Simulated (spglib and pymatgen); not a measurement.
**CeSi4Ni9 structure problem**

Space group I4/mcm (No. 140); a = b = 7.830 Å, c = 11.421 Å, α = β = γ = 90.00°

```json
[
 {"atom": "Ce", "site": "4a", "symmetry": "422", "x": "0.0000", "y": "0.0000", "z": "0.2500"},
 {"atom": "Si", "site": "16l", "symmetry": "..m", "x": "0.3293", "y": "0.1707", "z": "0.1169"},
 {"atom": "Ni", "site": "16k", "symmetry": "m..", "x": "0.0690", "y": "0.2038", "z": "0.0000"},
 {"atom": "Ni", "site": "16l", "symmetry": "..m", "x": "0.1320", "y": "0.3680", "z": "0.1860"},
 {"atom": "Ni", "site": "4d", "symmetry": "m.mm", "x": "0.0000", "y": "0.5000", "z": "0.0000"}
]
```

Primitive lattice vectors (Å):
```
-3.9151   3.9151   5.7104
 3.9151  -3.9151   5.7104
 3.9151   3.9151  -5.7104
```

Question: Compute the reciprocal basis b1, b2, b3 (a_i·b_j = 2π δ_ij).

Answer: rows in 1/Å:
```
0.0000  0.8024  0.5501
0.8024  0.0000  0.5501
0.8024  0.8024  0.0000
```

Zone volume 0.7085 Å⁻³.

Question: Reduce the Γ-centred 4×4×4 Monkhorst–Pack mesh by symmetry and time reversal: how many points are left?

Answer: 13 of 64.

Question: Give a standard band path and its points in this reciprocal basis.

Answer: One answer among several that fit: the path of Hinuma et al. (seekpath, lattice type tI2): Γ–X, X–P, P–N, N–Γ, Γ–M, M–S, S_0–Γ, X–R, G–M.

| point | k1 | k2 | k3 |
|---|---|---|---|
| Γ | 0.0000 | 0.0000 | 0.0000 |
| X | 0.0000 | 0.0000 | 0.5000 |
| P | 0.2500 | 0.2500 | 0.2500 |
| N | 0.0000 | 0.5000 | 0.0000 |
| M | 0.5000 | 0.5000 | -0.5000 |
| S | 0.3675 | 0.6325 | -0.3675 |
| S_0 | -0.3675 | 0.3675 | 0.3675 |
| R | -0.2350 | 0.2350 | 0.5000 |
| G | 0.5000 | 0.5000 | -0.2350 |

Structure: Materials Project mp-31051, relaxed with DFT. (spglib and pymatgen; tolerance 0.01 Å.)
